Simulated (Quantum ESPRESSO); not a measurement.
```yaml
crystal:
  lattice:
    - [0.00000, 5.84500, 5.67138]
    - [5.84500, 0.00000, 5.67138]
    - [5.84500, 5.84500, 0.00000]
  atoms:
    - { symbol: Cs, position: [0.75000, 0.75000, 0.75000] }
    - { symbol: Cs, position: [0.25000, 0.25000, 0.25000] }
    - { symbol: Rb, position: [0.50000, 0.50000, 0.50000] }
    - { symbol: Y, position: [0.00000, 0.00000, 0.00000] }
    - { symbol: Cl, position: [0.77311, 0.22689, 0.22689] }
    - { symbol: Cl, position: [0.22689, 0.77311, 0.77311] }
    - { symbol: Cl, position: [0.22689, 0.77311, 0.22689] }
    - { symbol: Cl, position: [0.77311, 0.22689, 0.77311] }
    - { symbol: Cl, position: [0.23013, 0.23013, 0.76987] }
    - { symbol: Cl, position: [0.76987, 0.76987, 0.23013] }
```
The cell was made here from a computed Materials Project entry: strained by -2 % along the cube axis and by +1 % across it, atoms relaxed (PBE without dispersion, pw.x of a modified build of Quantum ESPRESSO, symmetry kept). The parent is Cs2RbYCl6 in Fm-3m; whether this form has been observed was not checked. Stability against distortions was not tested. The run has no spin polarisation.

A lattice sum over point charges, one formal value an element (Cs +1, Rb +1, Y +3, Cl -1), with no Sternheimer factor, costs far less than a self-consistent run. Taken along the main axis of each site's self-consistent tensor, it gives:

```csv
site,"V along that axis, point charges (a.u.)"
Rb (atom 3),-0.002
Y (atom 4),-0.002
"Cl1 (atoms 5, 6, 7, 8)",0.040
"Cl2 (atoms 9, 10)",0.044
```

Q: How do the values of the PAW reconstruction of the field gradient on a scalar-relativistic PBE ground state (Quantum ESPRESSO, JTH datasets) compare?

A: 
```
site  Vzz, PAW (a.u.)  PAW over point charges
----  ---------------  ----------------------
Rb             -0.204                       –
Y              -0.190                       –
Cl1             0.321                     8.0
Cl2             0.258                     5.8
```
  Cores are frozen. Against all-electron runs on small test molecules, this scheme's |Vzz| missed by −3 to −9 % on Cl. Rb, Y had no test against all-electron runs.
